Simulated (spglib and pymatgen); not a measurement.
# Ba₂TaBiO₆: one structure

Space group Fm-3m (No. 225); a = 8.6870 Å, b = 8.6870 Å, c = 8.6870 Å, α = 90.00°, β = 90.00°, γ = 90.00°

```
atom  site  symmetry       x       y       z
----  ----  --------  ------  ------  ------
Ba      8c      -43m  0.2500  0.2500  0.2500
Ta      4b      m-3m  0.5000  0.5000  0.5000
Bi      4a      m-3m  0.0000  0.0000  0.0000
O      24e      4m.m  0.0000  0.0000  0.2692
```

**Question.** Compute the powder pattern for Cu Kα radiation (λ = 1.54184 Å).

**Answer.** Simulated powder pattern, Cu Kα, λ = 1.54184 Å (kinematic, ideal powder, no thermal factors, no anomalous dispersion; the 30 strongest lines at most, above 1 %, up to 2θ = 90°):

| 2θ (°) | I/Imax (%) | hkl |
|---|---|---|
| 20.45 | 7.6 | (200) |
| 29.07 | 100 | (220) |
| 41.58 | 28 | (400) |
| 46.77 | 3.6 | (420) |
| 51.54 | 42 | (422) |
| 60.27 | 18 | (440) |
| 64.34 | 1.8 | (442)+(600) |
| 68.29 | 19 | (620) |
| 75.88 | 6.0 | (444) |
| 83.23 | 23 | (642) |

Coordinates from mp-552200 of the Materials Project (computed, not measured). Worked out with spglib and pymatgen to 0.01 Å.
